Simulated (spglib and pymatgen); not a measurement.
Ag₂P₂PdO₇: one structure

```
CELL_PARAMETERS angstrom
      8.00994    -2.90519     0.00000
      8.00994     2.90519     0.00000
     -3.77795     0.00000     7.43529
ATOMIC_POSITIONS crystal
  Ag 0.37538 0.09350 0.29373
  Ag 0.62462 0.90650 0.70627
  Ag 0.90650 0.62462 0.20627
  Ag 0.09350 0.37538 0.79373
  P  0.75843 0.44329 0.34210
  P  0.24157 0.55671 0.65790
  P  0.55671 0.24157 0.15790
  P  0.44329 0.75843 0.84210
  Pd 0.00000 0.00000 0.50000
  Pd 0.00000 0.00000 0.00000
  O  0.30119 0.34141 0.09528
  O  0.69881 0.65859 0.90472
  O  0.65859 0.69881 0.40472
  O  0.34141 0.30119 0.59528
  O  0.52619 0.47381 0.25000
  O  0.47381 0.52619 0.75000
  O  0.70785 0.08085 0.30500
  O  0.29215 0.91915 0.69500
  O  0.91915 0.29215 0.19500
  O  0.08085 0.70785 0.80500
  O  0.31104 0.89672 0.00502
  O  0.68896 0.10328 0.99498
  O  0.10328 0.68896 0.49498
  O  0.89672 0.31104 0.50502
```

Q: Give it as an XYZ file.

A: 
```xyz
24
Lattice="8.0099 -2.9052 0.0000 8.0099 2.9052 0.0000 -3.7779 0.0000 7.4353" Properties=species:S:1:pos:R:3 pbc="T T T"
Ag     2.6460    -0.8189     2.1840
Ag     9.5959     0.8189     5.2513
Ag    11.4849    -0.8189     1.5337
Ag     0.7570     0.8189     5.9016
P      8.3333    -0.9155     2.5436
P      3.9087     0.9155     4.8917
P      5.7976    -0.9155     1.1740
P      6.4443     0.9155     6.2613
Pd    -1.8890     0.0000     3.7176
Pd     0.0000     0.0000     0.0000
O      4.7872     0.1168     0.7084
O      7.4547    -0.1168     6.7269
O      9.3437     0.1168     3.0092
O      2.8982    -0.1168     4.4261
O      7.0654    -0.1522     1.8588
O      5.1765     0.1522     5.5765
O      5.1652    -1.8216     2.2678
O      7.0768     1.8216     5.1675
O      8.9657    -1.8216     1.4499
O      3.2762     1.8216     5.9854
O      9.6551     1.7015     0.0373
O      2.5868    -1.7015     7.3980
O      4.4758     1.7015     3.6803
O      7.7661    -1.7015     3.7550
```

Coordinates from mp-1190325 of the Materials Project (computed, not measured). Analysis: spglib and pymatgen, 0.01 Å.
